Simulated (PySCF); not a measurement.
Gas-phase reaction: (CH3)2SiH2 + 2 C2H2 (acetylene) = SiH4 + 2 C3H4 (allene)

Energies from PySCF, thermal terms from the rigid-rotor harmonic-oscillator model, ideal gas at 1 bar. † marks an energy on the PBE0/def2-TZVP geometry and frequencies; other levels use their own. MP2 freezes the core. All species are closed-shell singlets. B3LYP is the form with VWN-RPA correlation. MP2 isn't extrapolated to the basis-set limit; its ΔH°(298 K) is 44.4 kJ in def2-SVP and 62.9 kJ in def2-TZVPP. The harmonic model lacks anharmonicity and excited electronic states, which grow with temperature; levels with a mode under 35 cm⁻¹ are left out. Internal rotation in (CH3)2SiH2 is treated as a harmonic vibration of one conformer, which makes the entropy rough.

```csv
level,"ΔE electronic, kJ","ΔH°(298 K), kJ","ΔS°(298 K), J/K","ΔG°(600 K), kJ"
B3LYP/def2-TZVP†,0,-9,-8,-2
HF/def2-TZVP†,29,20,-8,27
MP2/def2-SVP†,53,44,-8,51
PBE0/def2-TZVP,3,-6,-8,1
r2SCAN/def2-TZVP†,4,-5,-8,2
ωB97M-V/def2-TZVP†,30,21,-8,28
```
ΔH° is lowest at B3LYP/def2-TZVP† and highest at MP2/def2-SVP†. No reference value is set beside these.
